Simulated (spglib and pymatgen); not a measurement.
Space group I4/mmm (No. 139); a = 5.2627 Å, b = 5.2627 Å, c = 37.9493 Å, α = 90.00°, β = 90.00°, γ = 90.00°

```tsv
atom	site	symmetry	x	y	z
Ba	4c	mmm.	0.0000	0.5000	0.0000
Ba	4e	4mm	0.0000	0.0000	0.0851
Ba	4d	-4m2	0.0000	0.5000	0.2500
Ba	4e	4mm	0.0000	0.0000	0.3407
Sb	4e	4mm	0.0000	0.0000	0.4329
Sb	4e	4mm	0.0000	0.0000	0.1802
H	4e	4mm	0.0000	0.0000	0.2714
O	2a	4/mmm	0.0000	0.0000	0.0000
```

Question: Compute the powder pattern for neutron radiation (λ = 1.5401 Å).

Answer: Simulated powder pattern, neutron, λ = 1.5401 Å (kinematic, ideal powder, no thermal factors, coherent scattering alone; the 30 strongest lines at most, above 1 %, up to 2θ = 90°):

| 2θ (°) | I/Imax (%) | hkl |
|---|---|---|
| 4.65 | 97 | (002) |
| 20.51 | 18 | (105) |
| 23.89 | 17 | (110) |
| 25.69 | 90 | (114) |
| 27.07 | 35 | (109) |
| 28.19 | 43 | (0 0 12) |
| 30.50 | 100 | (118) |
| 30.96 | 18 | (1 0 11) |
| 34.03 | 75 | (200) |
| 44.01 | 30 | (219)+(1 0 17) |
| 44.75 | 73 | (2 0 12) |
| 46.67 | 17 | (2 1 11) |
| 48.90 | 39 | (220) |
| 51.84 | 20 | (2 0 16) |
| 53.56 | 17 | (1 0 21)+(305) |
| 56.04 | 44 | (314) |
| 57.39 | 49 | (2 2 12) |
| 58.56 | 23 | (1 0 23) |
| 58.73 | 64 | (318) |
| 60.75 | 17 | (2 1 19) |
| 64.99 | 26 | (2 1 21)+(325) |
| 69.24 | 18 | (2 0 24)+(0 0 28) |
| 69.50 | 36 | (2 1 23) |
| 71.65 | 22 | (400) |
| 78.68 | 32 | (4 0 12) |
| 79.45 | 24 | (2 2 24)+(2 0 28) |
| 79.83 | 21 | (338) |
| 81.74 | 38 | (420) |
| 88.57 | 56 | (4 2 12) |
| 89.56 | 27 | (3 2 23) |

The structure is the DFT-relaxed one (GGA, GGA+U or r2SCAN) of Materials Project entry mp-1104424. By spglib and pymatgen, symprec 0.01 Å.
